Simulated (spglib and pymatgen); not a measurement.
# KFe$_{2}$Se$_{3}$ structure problem

The cell below is in an arbitrary setting: basis, origin, orientation and order of atoms are not standard.

```xyz
12
Lattice="0.0000 -11.4332 0.0000 4.5551 -5.7166 0.0000 -4.5551 -5.7166 5.3595" Properties=species:S:1:pos:R:3 pbc="T T T"
Fe     2.7296   -10.6507     1.2607
Fe     0.1128   -10.6507     1.2607
Fe     0.1128   -10.6507     3.9404
Fe    -1.8254   -16.3673     3.9404
K      1.4212   -14.4645     2.6006
K     -3.1338   -12.5534     5.2803
Se    -1.1577   -20.7952     5.2803
Se    -1.1577   -11.9393     2.6006
Se    -3.1338   -17.7207     5.2803
Se    -0.5549   -15.0786     5.2803
Se    -0.5549    -6.2227     2.6006
Se     1.4212    -9.2972     2.6006
```

### Question
Determine the space group and list the independent atoms.

### Answer
Orthorhombic, point group mmm, Pearson symbol oS24; the primitive cell holds 12 atoms. Sites, in one of the equivalent choices of origin:

Space group Cmcm (No. 63); a = 9.1102 Å, b = 11.4332 Å, c = 5.3595 Å, α = 90.00°, β = 90.00°, γ = 90.00°

```
atom  site  symmetry       x       y       z
----  ----  --------  ------  ------  ------
K       4c       m2m  0.0000  0.6664  0.2500
Fe      8e       2..  0.1436  0.0000  0.0000
Se      4c       m2m  0.0000  0.1184  0.2500
Se      8g       ..m  0.2169  0.3873  0.2500
```

The structure is the DFT-relaxed one (GGA, GGA+U or r2SCAN) of Materials Project entry mp-1095516. (spglib and pymatgen; tolerance 0.01 Å.)
